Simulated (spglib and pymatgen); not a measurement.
# TiFe$_{2}$O$_{5}$: one structure

The cell below is in an arbitrary setting: basis, origin, orientation and order of atoms are not standard.

```
CELL_PARAMETERS angstrom
      0.50616    -4.87991    -1.34268
     -5.04036     2.45028    -1.17087
     -4.82462     1.89763    -8.71563
ATOMIC_POSITIONS crystal
  Fe 0.65101 0.99097 0.30575
  Fe 0.15855 0.99097 0.80575
  Fe 0.84463 0.36313 0.85403
  Fe 0.33709 0.36313 0.35403
  O  0.68849 0.67705 0.82989
  O  0.21114 0.44143 0.52824
  O  0.80715 0.67705 0.32989
  O  0.04888 0.44143 0.02824
  O  0.28450 0.91267 0.63154
  O  0.86243 0.10963 0.42983
  O  0.63321 0.24447 0.72995
  O  0.44676 0.91267 0.13154
  O  0.42985 0.24447 0.22995
  O  0.06579 0.10963 0.92983
  Ti 0.74782 0.17705 0.57989
  Ti 0.24782 0.17705 0.07989
```

Problem. Determine the space group and list the independent atoms.

Solution. Monoclinic, point group 2/m, Pearson symbol mS32; the primitive cell holds 16 atoms. Sites, in one of the equivalent choices of origin:

Space group C2/c (No. 15); a = 10.259 Å, b = 5.087 Å, c = 7.169 Å, α = γ = 90.00°, β = 111.46°

| atom | site | symmetry | x | y | z |
|---|---|---|---|---|---|
| Ti | 4a | -1 | 0.0000 | 0.0000 | 0.0000 |
| Fe | 8f | 1 | 0.3672 | 0.0038 | 0.2741 |
| O | 4e | 2 | 0.0000 | 0.1907 | 0.2500 |
| O | 8f | 1 | 0.4195 | 0.1689 | 0.0517 |
| O | 8f | 1 | 0.1838 | 0.1483 | 0.6501 |

Coordinates from mp-19255 of the Materials Project (computed, not measured). By spglib and pymatgen, symprec 0.01 Å.
